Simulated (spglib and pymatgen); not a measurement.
Ho2Te5O13 in P-1

Space group P-1 (No. 2); a = 6.9304 Å, b = 8.6328 Å, c = 10.5526 Å, α = 88.81°, β = 86.85°, γ = 74.90°

```
atom  site  symmetry       x       y       z
----  ----  --------  ------  ------  ------
Ho      2i         1  0.0014  0.2613  0.7619
Ho      2i         1  0.5522  0.5282  0.1792
Te      2i         1  0.7077  0.1214  0.0266
Te      2i         1  0.8451  0.1959  0.3605
Te      2i         1  0.2727  0.3956  0.4845
Te      2i         1  0.1236  0.3497  0.1063
Te      2i         1  0.5635  0.0978  0.6975
O       2i         1  0.0608  0.0154  0.6943
O       2i         1  0.6709  0.2602  0.2281
O       2i         1  0.0620  0.8188  0.0356
O       2i         1  0.8757  0.5087  0.1039
O       2i         1  0.4581  0.1950  0.5203
O       2i         1  0.0449  0.3508  0.5651
O       2i         1  0.3454  0.9806  0.1250
O       2i         1  0.3294  0.2248  0.7771
O       2i         1  0.5334  0.3279  0.0017
O       2i         1  0.2340  0.4970  0.1844
O       2i         1  0.3139  0.7345  0.2890
O       2i         1  0.3345  0.5137  0.6170
O       2i         1  0.0623  0.2696  0.2781
```

Q: Expand the sites to the full conventional cell.

A: 40 atoms, in fractional coordinates:

| atom | x | y | z |
|---|---|---|---|
| Ho | 0.0014 | 0.2613 | 0.7619 |
| Ho | 0.9986 | 0.7387 | 0.2381 |
| Ho | 0.4478 | 0.4718 | 0.8208 |
| Ho | 0.5522 | 0.5282 | 0.1792 |
| Te | 0.2923 | 0.8786 | 0.9734 |
| Te | 0.7077 | 0.1214 | 0.0266 |
| Te | 0.1549 | 0.8041 | 0.6395 |
| Te | 0.8451 | 0.1959 | 0.3605 |
| Te | 0.2727 | 0.3956 | 0.4845 |
| Te | 0.7273 | 0.6044 | 0.5155 |
| Te | 0.1236 | 0.3497 | 0.1063 |
| Te | 0.8764 | 0.6503 | 0.8937 |
| Te | 0.4365 | 0.9022 | 0.3025 |
| Te | 0.5635 | 0.0978 | 0.6975 |
| O | 0.0608 | 0.0154 | 0.6943 |
| O | 0.9392 | 0.9846 | 0.3057 |
| O | 0.3291 | 0.7398 | 0.7719 |
| O | 0.6709 | 0.2602 | 0.2281 |
| O | 0.0620 | 0.8188 | 0.0356 |
| O | 0.9380 | 0.1812 | 0.9644 |
| O | 0.1243 | 0.4913 | 0.8961 |
| O | 0.8757 | 0.5087 | 0.1039 |
| O | 0.4581 | 0.1950 | 0.5203 |
| O | 0.5419 | 0.8050 | 0.4797 |
| O | 0.0449 | 0.3508 | 0.5651 |
| O | 0.9551 | 0.6492 | 0.4349 |
| O | 0.3454 | 0.9806 | 0.1250 |
| O | 0.6546 | 0.0194 | 0.8750 |
| O | 0.3294 | 0.2248 | 0.7771 |
| O | 0.6706 | 0.7752 | 0.2229 |
| O | 0.4666 | 0.6721 | 0.9983 |
| O | 0.5334 | 0.3279 | 0.0017 |
| O | 0.2340 | 0.4970 | 0.1844 |
| O | 0.7660 | 0.5030 | 0.8156 |
| O | 0.3139 | 0.7345 | 0.2890 |
| O | 0.6861 | 0.2655 | 0.7110 |
| O | 0.3345 | 0.5137 | 0.6170 |
| O | 0.6655 | 0.4863 | 0.3830 |
| O | 0.0623 | 0.2696 | 0.2781 |
| O | 0.9377 | 0.7304 | 0.7219 |

Structure: Materials Project mp-5572, relaxed with DFT. (spglib and pymatgen; tolerance 0.01 Å.)
